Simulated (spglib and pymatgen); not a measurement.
The cell below is in an arbitrary setting: basis, origin, orientation and order of atoms are not standard.

```cif
data_Mg2Si4Y4
_chemical_formula_sum 'Mg2 Si4 Y4'
_space_group_name_H-M_alt 'P 1'
_space_group_IT_number 1
_cell_length_a 4.21147
_cell_length_b 7.18714
_cell_length_c 8.33016
_cell_angle_alpha 90.000
_cell_angle_beta 59.631
_cell_angle_gamma 90.000
loop_
_space_group_symop_operation_xyz
  'x, y, z'
loop_
_atom_site_label
_atom_site_type_symbol
_atom_site_fract_x
_atom_site_fract_y
_atom_site_fract_z
_atom_site_occupancy
Mg1 Mg 0.25032 0.94362 0.33338 1
Mg2 Mg 0.75032 0.44362 0.83338 1
Si1 Si 0.13301 0.56093 0.45069 1
Si2 Si 0.63301 0.82631 0.95069 1
Si3 Si 0.86763 0.06093 0.71607 1
Si4 Si 0.36763 0.32631 0.21607 1
Y1 Y 0.92893 0.62223 0.15477 1
Y2 Y 0.57171 0.26501 0.51199 1
Y3 Y 0.42893 0.76501 0.65477 1
Y4 Y 0.07171 0.12223 0.01199 1
```

### Question
Determine the space group and list the independent atoms.

### Answer
Tetragonal, point group 4/mmm, Pearson symbol tP10; the primitive cell holds 10 atoms. Sites, in one of the equivalent choices of origin:

Space group P4/mbm (No. 127); a = b = 7.187 Å, c = 4.211 Å, α = β = γ = 90.00°

```
atom  site  symmetry       x       y       z
----  ----  --------  ------  ------  ------
Y       4h      m.2m  0.1786  0.3214  0.5000
Mg      2a     4/m..  0.0000  0.0000  0.0000
Si      4g      m.2m  0.3827  0.1173  0.0000
```

Coordinates from mp-1205496 of the Materials Project (computed, not measured). By spglib and pymatgen, symprec 0.01 Å.
